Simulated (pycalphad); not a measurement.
An equivalent pycalphad script:

```python
from pycalphad import Database, equilibrium, calculate, variables as v
import numpy as np
db = Database('COST507.tdb')
comps = ['W', 'AL', 'VA']
phases = ['AL12W', 'AL2W', 'AL4W', 'AL5W', 'AL77W23', 'AL7W3', 'BCC_A2', 'FCC_A1', 'LIQUID']
eq = equilibrium(db, comps, phases, {v.X('AL'): 0.084, v.T: np.arange(3050, 499, -75), v.P: 101325, v.N: 1}, output=['HM', 'SM'])
```

CALPHAD calculation (pycalphad, COST 507 light-alloy database (1999)), 1 atm. No gas phase is included, though pure Al would boil below 2777 °C. The data set is of 1999 and partly superseded. Amounts are mole fractions of atoms. Kinetics are ignored, which matters at the lower temperatures.

Results at three of the temperatures:

```
T = 1700.00 K, P = 101325 Pa, N = 1 mol of atoms
G = -97485 J/mol, H = 38054 J/mol, S = 79.73 J/(mol K)  (SER reference)
chemical potentials (J/mol): W -96657, Al -106512
phase             fraction       x(W)      x(Al)
BCC_A2              1.0000     0.9160     0.0840
```

```
T = 1475.00 K, P = 101325 Pa, N = 1 mol of atoms
G = -80013 J/mol, H = 31343 J/mol, S = 75.50 J/(mol K)  (SER reference)
chemical potentials (J/mol): W -79264, Al -88186
phase             fraction       x(W)      x(Al)
BCC_A2              1.0000     0.9160     0.0840
```

```
T = 1025.00 K, P = 101325 Pa, N = 1 mol of atoms
G = -48252 J/mol, H = 18479 J/mol, S = 65.10 J/(mol K)  (SER reference)
chemical potentials (J/mol): W -47613, Al -55226
phase             fraction       x(W)      x(Al)
BCC_A2              0.9953     0.9194     0.0806
AL4W                0.0047     0.2000     0.8000
```

Changes of the phase set, refined by bisection:

```tsv
T (°C)	phases above	phases below
1800.6	bcc + liquid	bcc
780.0	bcc	AL4W + bcc
```

Database names, with the compositions (at.%) that they take in these runs: AL4W: Al 80 W 20. BCC_A2 is bcc.
